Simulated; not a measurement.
CH2S, SMILES `[CH]S` (lower singlet; H–C–S–H torsion 0°) (charge 0, multiplicity 1). This singlet lies 0.81 eV below the relaxed triplet at the level composite: frozen-core CCSD(T) with HF/cc-pVQZ and the correlation energy extrapolated as X^-3 from cc-pVTZ and cc-pVQZ, plus CCSDT(Q) minus CCSD(T) in cc-pVDZ // PBE0-D3(BJ)/def2-TZVP.

Z-matrix (Å, degrees):
```
S
C 1 1.6203
H 2 1.0975 1 112.49
H 1 1.3810 2 110.44 3 -0.02
```
Charge 0, multiplicity 1.

Frozen-core energies in cc-pVDZ from the program at a geometry from PBE0-D3(BJ)/def2-TZVP; the HF reference has <S^2> = 0.00 (restricted, and unstable towards unrestricted orbitals) and the T1 diagnostic is 0.026.

| level | energy (Ha) | difference from CCSDTQ (mHa) |
|---|---|---|
| HF | -436.45565 | 298.55 |
| MP2 | -436.70849 | 45.71 |
| CCSD | -436.74183 | 12.38 |
| CCSD(T) | -436.75240 | 1.81 |
| CCSDT | -436.75348 | 0.73 |
| CCSDT(Q) | -436.75427 | -0.07 |
| CCSDTQ | -436.75420 | 0.00 |
